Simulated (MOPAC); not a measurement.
Input for MOPAC: PM3 on C2H4O2 (SMILES COC=O).

```
PM3 1SCF PRECISE CHARGE=0 THREADS=1
C2H4O2

C     -1.03613314 1    -0.03655094 1     0.05288771 1
O      0.18980741 1    -0.75929080 1    -0.16681009 1
C      1.31232191 1    -0.03696816 1    -0.08407469 1
O      1.37677010 1     1.13660500 1     0.15283914 1
H     -1.82983318 1    -0.77004528 1    -0.05167249 1
H     -1.14445146 1     0.75678437 1    -0.68539120 1
H     -1.04357821 1     0.40012810 1     1.05060680 1
H      2.17509657 1    -0.69066229 1    -0.26838517 1
```

Output:

```
*******************************************************************************
 **                                                                           **
 **                              MOPAC v23.2.5                                **
 **                                                                           **
 *******************************************************************************
 ** MOPAC's Digital Object Identifier: https://doi.org/10.5281/zenodo.6511958 **
 **                                                                           **
 ** Please cite the open-source release paper for use of this MOPAC version:  **
 ** J. E. Moussa and J. J. P. Stewart (2026)                                  **
 ** MOPAC: An open-source semiempirical molecular orbital program             **
 ** J. Open Source Softw., 11(119), 8025, https://doi.org/10.21105/joss.08025 **
 *******************************************************************************

                              PM3 CALCULATION RESULTS

 *******************************************************************************
 *  PM3        - The PM3 Hamiltonian to be used
 *
 *
 *
 *                 CHARGE ON SYSTEM = 0
 *
 *
 *
 *  PRECISE    - TIGHTER CRITERIA TO BE USED
 *  1SCF       - DO 1 SCF AND THEN STOP
 *  THREADS=1  - MULTI-THREADING NOT USED
 *  T=         - A TIME OF 172800.0 SECONDS REQUESTED
 *  DUMP=N     - RESTART FILE WRITTEN EVERY 7200.0 SECONDS REQUESTED
 *******************************************************************************
PM3 1SCF PRECISE CHARGE=0 THREADS=1
 C2H4O2

   ATOM   CHEMICAL          X               Y               Z
  NUMBER   SYMBOL      (ANGSTROMS)     (ANGSTROMS)     (ANGSTROMS)

     1       C         -1.03613314  *  -0.03655094  *   0.05288771  *
     2       O          0.18980741  *  -0.75929080  *  -0.16681009  *
     3       C          1.31232191  *  -0.03696816  *  -0.08407469  *
     4       O          1.37677010  *   1.13660500  *   0.15283914  *
     5       H         -1.82983318  *  -0.77004528  *  -0.05167249  *
     6       H         -1.14445146  *   0.75678437  *  -0.68539120  *
     7       H         -1.04357821  *   0.40012810  *   1.05060680  *
     8       H          2.17509657  *  -0.69066229  *  -0.26838517  *



          CARTESIAN COORDINATES

    NO.       ATOM           X           Y           Z

     1         C         -1.0361     -0.0366      0.0529
     2         O          0.1898     -0.7593     -0.1668
     3         C          1.3123     -0.0370     -0.0841
     4         O          1.3768      1.1366      0.1528
     5         H         -1.8298     -0.7700     -0.0517
     6         H         -1.1445      0.7568     -0.6854
     7         H         -1.0436      0.4001      1.0506
     8         H          2.1751     -0.6907     -0.2684

  H: (PM3): J. J. P. STEWART, J. COMP. CHEM. 10, 209 (1989).
  C: (PM3): J. J. P. STEWART, J. COMP. CHEM. 10, 209 (1989).
  O: (PM3): J. J. P. STEWART, J. COMP. CHEM. 10, 209 (1989).

           Empirical Formula: C2 H4 O2  =     8 atoms



      MOLECULAR POINT GROUP   :   Cs


      RHF CALCULATION, NO. OF DOUBLY OCCUPIED LEVELS = 12


 -------------------------------------------------------------------------------
 PM3 1SCF PRECISE CHARGE=0 THREADS=1
 C2H4O2



     1SCF WAS SPECIFIED, SO BFGS WAS NOT USED
     SCF FIELD WAS ACHIEVED


                              PM3 CALCULATION
                                                       MOPAC v23.2.5 Linux




          FINAL HEAT OF FORMATION =        -85.34812 KCAL/MOL =    -357.09653 KJ/MOL


          COSMO AREA              =         92.20 SQUARE ANGSTROMS
          COSMO VOLUME            =         75.00 CUBIC ANGSTROMS

          IONIZATION POTENTIAL    =         11.324196 EV
          HOMO LUMO ENERGIES (EV) =        -11.324  1.130
          NO. OF FILLED LEVELS    =         12
          MOLECULAR WEIGHT        =         60.0524         POINT GROUP:  Cs

          MOLECULAR DIMENSIONS (Angstroms)

            Atom       Atom       Distance
            H     8    H     5     4.01157
            O     4    O     2     1.91125
            H     6    H     7     1.77512


          SCF CALCULATIONS        =          1





   ATOM   CHEMICAL          X               Y               Z
  NUMBER   SYMBOL      (ANGSTROMS)     (ANGSTROMS)     (ANGSTROMS)

     1       C         -1.03613314  *  -0.03655094  *   0.05288771  *
     2       O          0.18980741  *  -0.75929080  *  -0.16681009  *
     3       C          1.31232191  *  -0.03696816  *  -0.08407469  *
     4       O          1.37677010  *   1.13660500  *   0.15283914  *
     5       H         -1.82983318  *  -0.77004528  *  -0.05167249  *
     6       H         -1.14445146  *   0.75678437  *  -0.68539120  *
     7       H         -1.04357821  *   0.40012810  *   1.05060680  *
     8       H          2.17509657  *  -0.69066229  *  -0.26838517  *

                             CARTESIAN COORDINATES

   1    C       -1.036133140    -0.036550940     0.052887710
   2    O        0.189807410    -0.759290800    -0.166810090
   3    C        1.312321910    -0.036968160    -0.084074690
   4    O        1.376770100     1.136605000     0.152839140
   5    H       -1.829833180    -0.770045280    -0.051672490
   6    H       -1.144451460     0.756784370    -0.685391200
   7    H       -1.043578210     0.400128100     1.050606800
   8    H        2.175096570    -0.690662290    -0.268385170


           Empirical Formula: C2 H4 O2  =     8 atoms



      MOLECULAR POINT GROUP   :   Cs


                  EIGENVALUES
 -40.12347 -36.27773 -28.26114 -22.69963 -18.68520 -17.78411 -16.92797 -14.72043
 -14.00066 -13.45733 -11.75586 -11.32420   1.12978   2.00511   3.18833   3.95572
   3.98081   4.03718   4.98191   7.10305


              NET ATOMIC CHARGES AND DIPOLE CONTRIBUTIONS

  ATOM NO.   TYPE          CHARGE      No. of ELECS.   s-Pop       p-Pop
    1          C           0.061419        3.9386     1.13241     2.80617
    2          O          -0.267803        6.2678     1.84474     4.42307
    3          C           0.375529        3.6245     1.17672     2.44775
    4          O          -0.378904        6.3789     1.85923     4.51967
    5          H           0.048004        0.9520     0.95200
    6          H           0.037507        0.9625     0.96249
    7          H           0.037491        0.9625     0.96251
    8          H           0.086756        0.9132     0.91324
 DIPOLE           X         Y         Z       TOTAL
 POINT-CHG.    -0.598    -1.426    -0.258     1.568
 HYBRID        -0.056     0.001     0.004     0.057
 SUM           -0.654    -1.425    -0.254     1.589


          ATOMIC ORBITAL ELECTRON POPULATIONS

     Atom    s        px        py        pz
    1  C   1.13241   0.84712   0.96080   0.99824
    2  O   1.84474   1.16776   1.41996   1.83534
    3  C   1.17672   0.85042   0.86425   0.73308
    4  O   1.85923   1.88274   1.23282   1.40410
    5  H   0.95200
    6  H   0.96249
    7  H   0.96251
    8  H   0.91324

 **********************
 *                    *
 * JOB ENDED NORMALLY *
 *                    *
 **********************




 == MOPAC DONE ==
```

The run finished.

Cost: roughly 0.03 core-seconds.
